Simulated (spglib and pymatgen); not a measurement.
Space group Fm-3m (No. 225); a = b = c = 10.6713 Å, α = β = γ = 90.00°

```csv
atom,site,symmetry,x,y,z
Cs,8c,-43m,0.2500,0.2500,0.2500
Li,4b,m-3m,0.5000,0.5000,0.5000
Gd,4a,m-3m,0.0000,0.0000,0.0000
Cl,24e,4m.m,0.0000,0.0000,0.2511
```

**Question.** Which reflections appear in the electron diffraction pattern down [011]?

**Answer.** one of each Friedel pair, out to 0.49 1/Å (kinematic intensities, thin crystal, no double diffraction; above 0.5 % of the strongest):

| hkl | g (1/Å) | d (Å) | I (%) |
|---|---|---|---|
| 1 1 -1 | 0.162 | 6.161 | 5.5 |
| 1 -1 1 | 0.162 | 6.161 | 5.5 |
| 0 2 -2 | 0.265 | 3.773 | 25 |
| 3 1 -1 | 0.311 | 3.218 | 3.1 |
| 3 -1 1 | 0.311 | 3.218 | 3.1 |
| 2 2 -2 | 0.325 | 3.081 | 44 |
| 2 -2 2 | 0.325 | 3.081 | 44 |
| 400 | 0.375 | 2.668 | 100 |
| 1 3 -3 | 0.408 | 2.448 | 2.3 |
| 1 -3 3 | 0.408 | 2.448 | 2.3 |
| 4 2 -2 | 0.459 | 2.178 | 10 |
| 4 -2 2 | 0.459 | 2.178 | 10 |
| 5 1 -1 | 0.487 | 2.054 | 1.5 |
| 5 -1 1 | 0.487 | 2.054 | 1.5 |
| 3 3 -3 | 0.487 | 2.054 | 1.8 |
| 3 -3 3 | 0.487 | 2.054 | 1.8 |

Structure: Materials Project mp-1112624, relaxed with DFT. Analysis: spglib and pymatgen, 0.01 Å.
